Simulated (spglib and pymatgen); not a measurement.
Space group Cmcm (No. 63); a = 3.920 Å, b = 16.719 Å, c = 4.026 Å, α = β = γ = 90.00°

| atom | site | symmetry | x | y | z |
|---|---|---|---|---|---|
| Lu | 4c | m2m | 0.0000 | 0.1080 | 0.2500 |
| Ni | 4c | m2m | 0.0000 | 0.3248 | 0.2500 |
| Ge | 4c | m2m | 0.0000 | 0.4586 | 0.2500 |
| Ge | 4c | m2m | 0.0000 | 0.7481 | 0.2500 |

### Question
Generate every atomic position in the conventional cell.

### Answer
16 atoms, in fractional coordinates:

```
atom       x       y       z
----  ------  ------  ------
Lu    0.0000  0.1080  0.2500
Lu    0.0000  0.8920  0.7500
Lu    0.5000  0.3920  0.7500
Lu    0.5000  0.6080  0.2500
Ni    0.0000  0.3248  0.2500
Ni    0.0000  0.6752  0.7500
Ni    0.5000  0.1752  0.7500
Ni    0.5000  0.8248  0.2500
Ge    0.0000  0.4586  0.2500
Ge    0.0000  0.5414  0.7500
Ge    0.5000  0.0414  0.7500
Ge    0.5000  0.9586  0.2500
Ge    0.0000  0.2519  0.7500
Ge    0.0000  0.7481  0.2500
Ge    0.5000  0.2481  0.2500
Ge    0.5000  0.7519  0.7500
```

Structure: Materials Project mp-1095125, relaxed with DFT. (spglib and pymatgen; tolerance 0.01 Å.)
